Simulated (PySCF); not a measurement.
Gas-phase reaction: Si2H6 + C4H6 (butadiene) + 2 SiH2Br2 = 4 H2CSiH2 + 2 Br2

Computed with PySCF and rigid-rotor harmonic-oscillator thermochemistry at 1 bar. † marks an energy on the PBE0/def2-TZVP geometry and frequencies; other levels use their own. 6-31G* has spherical d functions here. All species are closed-shell singlets. Br: all electrons, no relativistic terms. H2CSiH2: computed as isolated molecules; such fragments, hydroxides, amides, oligomers or adducts are transient or little studied in the gas. The harmonic model lacks anharmonicity and excited electronic states, which grow with temperature; levels with a mode under 35 cm⁻¹ are left out. Internal rotation in Si2H6, C4H6 (butadiene) is treated as a harmonic vibration of one conformer, which makes the entropy rough. Soft modes under 120 cm⁻¹ make the harmonic entropy rough for SiH2Br2.

ΔH° and ΔS° at 298 K: BLYP/def2-TZVP† 922 kJ, 299 J/K; HF/6-31G* 1164 kJ, 299 J/K; M06-2X/def2-TZVP† 1055 kJ, 299 J/K; PBE0/def2-SVP† 1077 kJ, 299 J/K; PBE0/def2-TZVP 1056 kJ, 299 J/K; r2SCAN/def2-TZVP† 1054 kJ, 299 J/K.

Q: With the heat capacities included, give log10 K (1 bar) at 600, 800, 1200, 1600, 2000 K from BLYP/def2-TZVP†, HF/6-31G*, M06-2X/def2-TZVP†, PBE0/def2-SVP†, PBE0/def2-TZVP, r2SCAN/def2-TZVP†.

A: 
```csv
T (K),BLYP/def2-TZVP†,HF/6-31G*,M06-2X/def2-TZVP†,PBE0/def2-SVP†,PBE0/def2-TZVP,r2SCAN/def2-TZVP†
600,-64.6,-85.7,-76.2,-78.1,-76.3,-76.0
800,-44.5,-60.3,-53.2,-54.7,-53.3,-53.1
1200,-24.6,-35.0,-30.3,-31.3,-30.4,-30.3
1600,-14.7,-22.5,-19.0,-19.7,-19.0,-18.9
2000,-8.8,-15.0,-12.3,-12.8,-12.3,-12.2
```
